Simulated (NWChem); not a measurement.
Molecule: C2H2BrCl; SMILES C=C(Br)Cl

```xyz
6

C     -1.8136     0.8044     0.0000
C     -0.5030     0.5711     0.0000
Cl     0.6706     1.8299     0.0000
Br     0.2110    -1.1713     0.0000
H     -2.5249    -0.0223     0.0000
H     -2.1849     1.8309     0.0000
```
Atoms are numbered in this order, from 1.

All runs: NWChem. Geometry optimised at PBE0/def2-SVP; all other runs use it. This build's default masses of Se (78.918 u) and Br (79.917 u) are each other's, which moves their modes by up to 0.6 %.

```tsv
quantity	level	value
vertical ionisation energy, ΔSCF (eV)	PBE/def2-SVP	9.31
vertical, lowest excitation, singlet (eV)	PBE/def2-SVPD, TDA	___
isotropic polarisability (bohr³), static	PBE/def2-SVPD	63.2
dipole in solution (D) in water	PBE0/def2-SVP, SMD	1.76
dipole (D)	PBE0/def2-SVP	___
highest harmonic frequency (cm⁻¹)	PBE0/def2-SVP	___
```

Question: What belongs in the gaps?

Answer: 
- vertical, lowest excitation, singlet (eV), value: 4.98
- dipole (D), value: 1.21
- highest harmonic frequency (cm⁻¹), value: 3305
